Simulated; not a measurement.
Cartesian coordinates (Å):
```xyz
119

P     -0.0026     0.0024     0.0033
Si    -1.3674    -1.3770     1.3805
Si    -1.3813     1.3746    -1.3798
Si     1.3671    -1.3734    -1.3645
Si     1.3803     1.3709     1.3769
Si    -2.7188    -2.7198     0.0134
Si    -2.7285     0.0048    -2.7220
Si    -2.7131    -0.0049     2.7250
Si    -2.7233     2.7189    -0.0058
Si     0.0000    -2.7197    -2.7146
Si    -0.0020    -2.7218     2.7311
Si    -0.0126     2.7220    -2.7232
Si     0.0095     2.7207     2.7187
Si     2.7158    -2.7215     0.0009
Si     2.7142    -0.0074    -2.7148
Si     2.7281     0.0063     2.7247
Si     2.7203     2.7193     0.0040
Si    -4.0751    -1.3598    -1.3516
Si    -4.0717     1.3558     1.3639
Si    -1.3608    -4.0756    -1.3517
Si    -1.3624    -1.3585    -4.0729
Si    -1.3507     1.3600     4.0777
Si    -1.3587     4.0715     1.3569
Si     1.3561    -4.0777     1.3660
Si     1.3655    -1.3567     4.0798
Si     1.3544     1.3570    -4.0715
Si     1.3543     4.0722    -1.3593
Si     4.0767    -1.3607     1.3595
Si     4.0741     1.3549    -1.3577
Si    -5.4337     0.0085    -0.0029
Si     0.0027    -5.4354     0.0009
Si    -0.0025    -0.0011    -5.4316
Si     0.0013    -0.0040     5.4383
Si     0.0045     5.4330     0.0062
Si     5.4344     0.0049     0.0077
Si    -4.0815    -4.0823     1.3835
Si    -4.0778    -1.3695     4.0913
Si    -4.0967     1.3698    -4.0839
Si    -4.0888     4.0828    -1.3719
Si    -1.3702    -4.0822     4.0992
Si    -1.3809     4.0821    -4.0896
Si     1.3674    -4.0865    -4.0775
Si     1.3778     4.0891     4.0778
Si     4.0789    -4.0863    -1.3679
Si     4.0758    -1.3768    -4.0802
Si     4.0927     1.3778     4.0849
Si     4.0867     4.0863     1.3670
Si    -5.4461    -2.8779     2.8912
Si    -5.4555     2.8919    -2.8902
Si    -2.8805    -5.4459     2.8961
Si    -2.8894    -2.8870     5.4595
Si    -2.8951     2.8799    -5.4498
Si    -2.8881     5.4467    -2.8844
Si     2.8870    -5.4509    -2.8862
Si     2.8827    -2.8939    -5.4451
Si     2.8876     2.8896     5.4457
Si     2.8952     5.4532     2.8840
Si     5.4434    -2.8848    -2.8782
Si     5.4527     2.8962     2.8868
H     -4.9388    -2.2422    -2.2241
H     -4.9328     2.2340     2.2433
H     -2.2403    -4.9384    -2.2280
H     -2.2363    -2.2400    -4.9364
H     -2.2295     2.2381     4.9396
H     -2.2352     4.9329     2.2378
H      2.2366    -4.9425     2.2394
H      2.2445    -2.2336     4.9427
H      2.2366     2.2314    -4.9336
H      2.2328     4.9346    -2.2371
H      4.9402    -2.2392     2.2361
H      4.9362     2.2295    -2.2397
H     -6.3043     0.8765    -0.8682
H     -6.3512    -0.8340     0.8384
H      0.8652    -6.3159    -0.8601
H     -0.8448    -6.3436     0.8474
H      0.8531    -0.8567    -6.3234
H     -0.8559     0.8515    -6.3288
H      0.8487     0.8434     6.3460
H     -0.8610    -0.8651     6.3189
H      0.8666     6.3128     0.8677
H     -0.8421     6.3422    -0.8398
H      6.3097     0.8695     0.8717
H      6.3474    -0.8390    -0.8376
H     -4.9458    -4.9486     0.4937
H     -4.9410    -0.4736     4.9524
H     -4.9643     0.4819    -4.9498
H     -4.9511     4.9508    -0.4816
H     -0.4803    -4.9480     4.9644
H     -0.4942     4.9484    -4.9576
H      0.4726    -4.9502    -4.9393
H      0.4856     4.9529     4.9426
H      4.9453    -4.9501    -0.4773
H      4.9395    -0.4823    -4.9425
H      4.9600     0.4920     4.9524
H      4.9509     4.9481     0.4727
H     -6.6502    -2.2424     2.2556
H     -5.9514    -3.8836     3.8995
H     -5.9331     3.9069    -3.9033
H     -6.6778     2.2754    -2.2709
H     -2.2471    -6.6531     2.2641
H     -3.8881    -5.9460     3.9050
H     -2.2689    -2.2643     6.6784
H     -3.9034    -3.8989     5.9414
H     -2.2641     2.2495    -6.6595
H     -3.9032     3.8908    -5.9462
H     -2.2518     6.6533    -2.2538
H     -3.8981     5.9493    -3.8901
H      3.9001    -5.9327    -3.8988
H      2.2669    -6.6708    -2.2656
H      3.8947    -3.9042    -5.9335
H      2.2589    -2.2696    -6.6612
H      3.8941     3.8990     5.9477
H      2.2540     2.2575     6.6527
H      3.9081     5.9366     3.8960
H      2.2721     6.6715     2.2639
H      6.6484    -2.2482    -2.2449
H      5.9466    -3.8930    -3.8853
H      5.9341     3.9115     3.8977
H      6.6733     2.2753     2.2682
```
Charge 0, spin multiplicity 2.

Problem. What highest occupied spin orbital, dipole moment and total energy does the program with PBE-D3(BJ)/def2-SVP give?

Solution. 
```
Item                                   Result
-----------------------------  --------------
highest occupied spin orbital        -3.30 eV
dipole moment                          0.08 D
total energy                   -17155.2786 Ha
```
